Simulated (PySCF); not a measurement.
Gas-phase reaction: AlH2Cl + 3 AlCl3 = 4 AlCl2 + 2 HCl

Computed with PySCF and rigid-rotor harmonic-oscillator thermochemistry at 1 bar. † marks an energy on the PBE0/def2-TZVP geometry and frequencies; other levels use their own. MP2 and CCSD(T) freeze the core. Open shells (unrestricted): AlCl2 (multiplicity 2); the rest are closed-shell singlets. AlH2Cl: computed as isolated molecules; such fragments, hydroxides, amides, oligomers or adducts are transient or little studied in the gas. MP2 isn't extrapolated to the basis-set limit. CCSD(T) isn't extrapolated to the basis-set limit.

```json
[
 {"level": "BLYP/def2-TZVP†", "ΔH°(298 K), kJ": "?"},
 {"level": "CCSD(T)/def2-TZVPP†", "ΔH°(298 K), kJ": "792"},
 {"level": "MP2/def2-SVP†", "ΔH°(298 K), kJ": "812"},
 {"level": "PBE/def2-SVP", "ΔH°(298 K), kJ": "?"},
 {"level": "r2SCAN/def2-TZVP†", "ΔH°(298 K), kJ": "755"},
 {"level": "LDA/def2-TZVP†", "ΔH°(298 K), kJ": "781"},
 {"level": "ωB97X-V/def2-TZVP†", "ΔH°(298 K), kJ": "?"}
]
```

### Question
What belongs in the gaps?

### Answer

- BLYP/def2-TZVP†, ΔH°(298 K), kJ: 712
- PBE/def2-SVP, ΔH°(298 K), kJ: 748
- ωB97X-V/def2-TZVP†, ΔH°(298 K), kJ: 827
